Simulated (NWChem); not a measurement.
Species: C2H8OSi; SMILES [SiH3]CCO

```xyz
12

O      0.0610    -2.4237    -0.0922
C     -0.4694    -1.1310     0.0266
C      0.5905    -0.0382    -0.0212
Si    -0.0710     1.7312    -0.0085
H      0.6592    -2.5676     0.6486
H     -1.1678    -1.0129    -0.8181
H     -1.0769    -1.0229     0.9490
H      1.2070    -0.1720    -0.9269
H      1.2782    -0.1394     0.8390
H     -0.8668     1.9905     1.2320
H      1.0654     2.7005    -0.0539
H     -0.9555     1.9726    -1.1904
```
Atoms are numbered in this order, from 1.

All runs: NWChem. All runs use the structure optimised with PBE0/def2-SVP. Level: PBE0/def2-SVP with SMD (1 M gas to 1 M solution), gas-phase geometry. Reactions with the solvent are ignored.

Estimate the computed values for solvent water. Quantities: solvation free energy (kcal/mol); cavity-dispersion-structure term (kcal/mol); dipole in solution (D).

solvation free energy (kcal/mol): -3.6
cavity-dispersion-structure term (kcal/mol): 3.2
dipole in solution (D): 1.89
